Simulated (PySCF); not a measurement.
Gas-phase reaction: 3 SnHCl₃ = 2 SnCl₃ + 2 Cl + SnH₃Cl

Computed with PySCF (xtb for GFN2) and rigid-rotor harmonic-oscillator thermochemistry at 1 bar. † marks an energy on the PBE0/def2-TZVP geometry and frequencies; other levels use their own. CCSD(T) freezes the core. Open shells (unrestricted): SnCl₃ (multiplicity 2), Cl (multiplicity 2, electronic degeneracy 6); the rest are closed-shell singlets. GFN2 has no spin-polarisation term. Spin-orbit splitting is ignored; it lowers the true energy and changes the entropy of Cl. B3LYP is the form with VWN-RPA correlation. Sn: scalar-relativistic def2 core potential, no spin-orbit coupling. SnHCl₃, SnCl₃, SnH₃Cl: computed as isolated molecules; such fragments, hydroxides, amides, oligomers or adducts are transient or little studied in the gas. CCSD(T) isn't extrapolated to the basis-set limit. The harmonic model lacks anharmonicity and excited electronic states, which grow with temperature; levels with a mode under 35 cm⁻¹ are left out. Soft modes under 120 cm⁻¹ make the harmonic entropy rough for SnHCl₃, SnCl₃.

```tsv
level	ΔE electronic, kJ	ΔH°(298 K), kJ	ΔS°(298 K), J/K	ΔG°(800 K), kJ
B3LYP/def2-TZVP†	652	647	278	425
BLYP/def2-TZVP†	622	617	278	396
CCSD(T)/def2-SVP†	672	667	278	446
GFN2-xTB	455	459	273	244
M06-2X/def2-TZVP†	723	718	278	496
PBE/def2-SVP	681	676	279	454
PBE/def2-TZVP†	689	684	278	463
PBE0/def2-SVP†	688	683	278	462
PBE0/def2-TZVP	703	698	278	476
LDA/def2-TZVP†	804	799	278	577
ωB97M-V/def2-TZVP†	731	726	278	505
```
ΔH° is lowest at GFN2-xTB and highest at LDA/def2-TZVP†. No reference value is set beside these.
